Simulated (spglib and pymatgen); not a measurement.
```
CELL_PARAMETERS angstrom
     -2.57009     2.57009     8.49526
      2.57009    -2.57009     8.49526
      2.57009     2.57009    -8.49526
ATOMIC_POSITIONS crystal
  Cs 0.35680 0.35680 0.00000
  Cs 0.64320 0.64320 0.00000
  Mn 0.00000 0.00000 0.00000
  Cl 0.14852 0.14852 0.00000
  Cl 0.85148 0.85148 0.00000
  Cl 0.50000 0.00000 0.50000
  Cl 0.00000 0.50000 0.50000
```

Q: Give the reciprocal lattice vectors (with 2π) and the volume of the Brillouin zone.

A: rows in 1/Å:
```
0.0000  1.2224  0.3698
1.2224  0.0000  0.3698
1.2224  1.2224  0.0000
```

Zone volume 1.105 Å⁻³.

Q: How many irreducible k-points remain of a Γ-centred 6×6×6 mesh, with time reversal?

A: 30 of 216.

Q: Give a standard band path and its points in this reciprocal basis.

A: One answer among several that fit: the path of Hinuma et al. (seekpath, lattice type tI2): Γ–X, X–P, P–N, N–Γ, Γ–M, M–S, S_0–Γ, X–R, G–M.

```json
[
 {"point": "Γ", "k1": "0.0000", "k2": "0.0000", "k3": "0.0000"},
 {"point": "X", "k1": "0.0000", "k2": "0.0000", "k3": "0.5000"},
 {"point": "P", "k1": "0.2500", "k2": "0.2500", "k3": "0.2500"},
 {"point": "N", "k1": "0.0000", "k2": "0.5000", "k3": "0.0000"},
 {"point": "M", "k1": "0.5000", "k2": "0.5000", "k3": "-0.5000"},
 {"point": "S", "k1": "0.2729", "k2": "0.7271", "k3": "-0.2729"},
 {"point": "S_0", "k1": "-0.2729", "k2": "0.2729", "k3": "0.2729"},
 {"point": "R", "k1": "-0.0458", "k2": "0.0458", "k3": "0.5000"},
 {"point": "G", "k1": "0.5000", "k2": "0.5000", "k3": "-0.0458"}
]
```

Coordinates from mp-1025252 of the Materials Project (computed, not measured). By spglib and pymatgen, symprec 0.01 Å.
